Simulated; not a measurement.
# MoSSe/WS2 (heterobilayer): a many-body input that goes wrong, and its mend

What is wrong with this input for MoSSe/WS2 (heterobilayer)?

Calculated with an electronic-structure code; Bethe-Salpeter equation with static RPA screening on LDA, plane waves, PAW; PAW set soft_1.

## (1) The structure

The cell holds 6 atoms: 1 Mo, 3 S, 1 Se and 1 W. Cell: a = 3.155 Å, b = 3.155 Å, c = 41.700 Å, α = 90.0°, β = 90.0°, γ = 120.0°. It derives from Mo1S1Se1. Regions: layer 1 (MoSSe), 3 atoms (1 Mo, 1 S and 1 Se); layer 2 (WS2), 3 atoms (1 W and 2 S). Vacuum lies along c.

Coordinates:

```cif
data_structure
_symmetry_space_group_name_H-M 'P 1'
_symmetry_Int_Tables_number 1
_cell_length_a 3.1550
_cell_length_b 3.1550
_cell_length_c 41.7000
_cell_angle_alpha 90.000
_cell_angle_beta 90.000
_cell_angle_gamma 120.000
_cell_volume 359.47
loop_
_atom_site_label
_atom_site_type_symbol
_atom_site_fract_x
_atom_site_fract_y
_atom_site_fract_z
_atom_site_occupancy
Mo1 Mo 0.33333 0.66667 0.43012 1
S2 S 0.66667 0.33333 0.46682 1
Se3 Se 0.66667 0.33333 0.38937 1
W4 W 0.00000 0.00000 0.57346 1
S5 S 0.33333 0.66667 0.61063 1
S6 S 0.33333 0.66667 0.53627 1
```

The structure was relaxed with LDA. The runs that relaxed it are not among those shown. Spin-orbit coupling is left out unless a step names it. The default PAW set here is soft_1. Its files were made with PBE. The Coulomb interaction is cut off across the vacuum.

## (2) First try

Input file input.yaml:

```yaml
crystal:
  lattice:
    - [3.1550065893, 0.0, 0.0]
    - [-1.5775032947, 2.7323158554, 0.0]
    - [0.0, 0.0, 41.7]
  atoms:
    - { symbol: Mo, position: [0.3333333333, 0.6666666667, 0.4301214285] }
    - { symbol: S, position: [0.6666666667, 0.3333333333, 0.4668163373] }
    - { symbol: Se, position: [0.6666666667, 0.3333333333, 0.3893680195] }
    - { symbol: W, position: [0.0, 0.0, 0.5734614976] }
    - { symbol: S, position: [0.3333333333, 0.6666666667, 0.6106319805] }
    - { symbol: S, position: [0.3333333333, 0.6666666667, 0.5362741724] }
  periodic: [true, true, false]
kpoints:
  mp_grid: { grid: [6, 6, 1] }
hamiltonian:
  xc: lda
  pseudopotentials: { kind: paw, paw: { folder: soft_1 }, xc_functional: pbe }
scf:
  occupations: { method: fixed }
gw:
  n_empty_bands: 379
  ecut_chi: 60
  qp_bands: [v2, c2]
  qp_kpoints: band_edges
  screening: { model: contour_deformation }
  q_mesh: [1, 1, 1]
  bse: { transition_bands: [v2, c2] }
```

Run with:

```bash
> dft run input.yaml --threads 2 --pin off --max-ram 92160MiB --backend cpu --events-out ev --progress --plain --runs-dir out
```

Numbers of over 12 decimals in the logs are rounded to 6 here.

The log of the run:

```text
Error: inconsistent input (gw.bse, gw.q_mesh): the BSE direct kernel pairs every (k, k′) transition, so its q = k − k′ transfer set is the full k-mesh — a coarser gw.q_mesh cannot host it; drop q_mesh (the screening then runs on the k-mesh) or drop the bse: block
```

The job ended after 0.04 s (2 threads of AMD EPYC 7R13 (Zen 3), shared host; peak memory 0.041 GiB).

Q: What is the fault?

The run ended with an error.

The program's message: “Error: inconsistent input (gw.bse, gw.q_mesh): the BSE direct kernel pairs every (k, k′) transition, so its q = k − k′ transfer set is the full k-mesh — a coarser gw.q_mesh cannot host it; drop q_mesh …”

The fault: q mesh beside excitons. The electron-hole kernel needs every transfer of the k mesh.

## (3) A better input

Light makes an electron and a hole together. The Bethe-Salpeter equation adds their screened attraction and their exchange, in a window of bands around the gap. The screening is rebuilt for this mesh, statically, with 206 empty bands and 100 eV, which need not match the G0W0 run that gave the shift.

input.yaml, the sections that differ from step 2:

```yaml
kpoints:
  mp_grid: { grid: [12, 12, 1] }
gw:
  n_empty_bands: 206
  ecut_chi: 100
  qp_bands: [v1, c1]
  qp_kpoints: []
  bse:
    transition_bands: [v6, c6]
    qp_source: scissors
    spin: both
    broadening: 0.05
    e_max: 6
    de: 0.05
    n_excitons: 12
    scissors: 0.726
# crystal, hamiltonian, scf: as in step 2
```

Run with:

```bash
> dft run input.yaml --threads 2 --pin off --max-ram 92160MiB --backend cuda --events-out ev --progress --plain --runs-dir out --devices 1 --max-vram 13GiB
```

The log of the run:

```text
GPUs: using 1 of 1 available (devices: 1).
[...]
device memory: the entry about to start is reckoned to put 3.2 GiB on a device that reports 50.5 GiB free (of which the cap on the GPU budget leaves the run 13.0 GiB)
GPU FFT provider: cuFFT
GPU libraries: cuBLAS 13.8.2, cuFFT 12.4.0, cuSOLVER 12.3.4
Crystal: 6 atoms, lattice volume = 359.474 Å³
Basis set: ecut = 420 eV, 6919 PW (Γ)
Bands: 38, of which v1, the nominal top of the filled ones, is band 31 counted from 1 (30 counted from 0)
Symmetry: 6 space group operations
[...]
k-points: 19 of 144 (time reversal used)
[...]
GPU buffer pool allocated for 165888 grid points (all kernels)
GPU transforms: local potential and band sums: pruned to the plane-wave sphere, on 24×24×288
[...]
SCF iter   1: F=—  HF=-22972.307854 eV  |F-HF|=—  |Δ(HF+E_count)|=         —  Δρ=3.47e-2  dr2=6.02e0  ethr=3.10e-3  ⟨swp⟩=7.5  Hψ=4027  notcnv=0  defer=86
[...]
no quasiparticle row is asked (gw.qp_kpoints: []): no self-energy is formed
--- BSE, the full Hamiltonian: transition bands 26..37 (1-based), QP source scissors Δ = 0.7260 eV, η = 0.0500 eV ---
  direct gap over the transition bands E_g = 2.3041 eV
  independent-particle ε₂ (isotropic): the first peak in photon energy that reaches 0.5 of the largest value on the photon grid stands at 3.2000 eV
  singlet: D = 5184 transitions (at most N_k N_v N_c = 144·6·6), matrices of 71.68 MB by symmetry, their asymmetry as assembled 5.62e-13
    solver: dense (5184 poles)
    ε₂ (isotropic): the first peak in photon energy that reaches 0.5 of the largest value on the photon grid stands at 2.6000 eV
    lowest excitons Ω (binding E_g − Ω): Ω1 = 1.9627 eV (0.3414 eV) Ω2 = 1.9627 eV (0.3414 eV) Ω3 = 2.1609 eV (0.1431 eV)
  triplet (exchange-off; dark — its exciton energies are the physical product): D = 5184 transitions (at most N_k N_v N_c = 144·6·6), matrices of 71.68 MB by symmetry, their asymmetry as assembled 5.64e-13
    solver: dense (5184 poles)
[...]
[key lines of the parts left out:]
SCF converged after 12 iterations
Free energy (F): -22970.631793 eV
Fermi energy:    -5.073387 eV
```

Run time: 2.2 min. Hardware: 1 × NVIDIA H100 80GB HBM3 (shared by 6 runs) with 2 threads; peak memory 4 GiB; 3.9 min of CPU time.

Numbers from this step:

* lowest singlet exciton: 1.963 eV
* binding of the lowest state below the direct gap: 0.3414 eV
* first strong exciton (over a fiftieth of the strongest listed): 2.161 eV
* direct gap of the transition levels: 2.304 eV
* transitions in the window: 5184
* lowest triplet exciton: 1.963 eV
* triplet binding: 0.3414 eV

The lowest singlet stands at 1.963 eV, 0.341 eV under the least direct gap on its mesh.

## (4) Outcome

```
first try  : refused after 0.04 s
better run : lowest singlet 1.96 eV (12×12×1 mesh, bands v6 to c6, scissors 0.726 eV, screening to 100 eV, broadening 0.05 eV)
```

What this shows: Without the fault the step runs. The lowest singlet lies at 1.963 eV, 0.341 eV below the direct gap of 2.304 eV; it is weak (under 2 % of the strongest listed), and the first strong state is at 2.161 eV. The many-body steps are scalar-relativistic: spin-orbit coupling is not in them.

[Paths, hosts, dates, memory and timing lines, banners, echoed tables and standing remarks are left out of the program output.]

[Logs are printed without paths, hosts, clocks, repeated set-up lines and the standing remarks that a program may print on its own settings, such as how far it seeks lower states.]

[Runs of the session that timed out or met a known fault of the program may be left out.]

[Cells called generated may have been cut or substituted from an entry of the Crystallography Open Database or the Materials Project.]

[Hosts, paths, dates, database ids (printed as entryN), source tags and the programs' standing remarks are cut or masked in the printed files.]
